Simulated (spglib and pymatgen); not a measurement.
```cif
data_Mn6O18Sr6
_chemical_formula_sum 'Sr6 Mn6 O18'
_space_group_name_H-M_alt 'P63/mmc'
_space_group_IT_number 194
_space_group_name_Hall '-P 6c 2c'
_cell_length_a 5.42141
_cell_length_b 5.42141
_cell_length_c 13.37753
_cell_angle_alpha 90.000
_cell_angle_beta 90.000
_cell_angle_gamma 120.000
loop_
_atom_site_label
_atom_site_type_symbol
_atom_site_symmetry_multiplicity
_atom_site_Wyckoff_symbol
_atom_site_fract_x
_atom_site_fract_y
_atom_site_fract_z
_atom_site_occupancy
Sr1 Sr 2 b 0.00000 0.00000 0.25000 1
Sr2 Sr 4 f 0.33333 0.66667 0.08978 1
Mn1 Mn 2 a 0.00000 0.00000 0.00000 1
Mn2 Mn 4 f 0.66667 0.33333 0.15585 1
O1 O 6 h 0.51439 0.02878 0.25000 1
O2 O 12 k 0.32931 0.16466 0.08112 1
```

Q: Do the factor-group analysis of the Γ-point phonons.

A: Point group 6/mmm, 30 atoms in the primitive cell, 90 modes. Γ = 5A1g + 2A2g + 6B1g + B2g + 6E1g + 8E2g + A1u + 7A2u + 2B1u + 6B2u + 9E1u + 7E2u. Acoustic: A2u + E1u. IR active: 6A2u + 8E1u. Raman active: 5A1g + 6E1g + 8E2g. Silent: 2A2g + 6B1g + B2g + A1u + 2B1u + 6B2u + 7E2u. (Labels as in phonopy's character tables, standard setting.)

The structure is the DFT-relaxed one (GGA, GGA+U or r2SCAN) of Materials Project entry mp-1193101. Analysis: spglib and pymatgen, 0.01 Å.
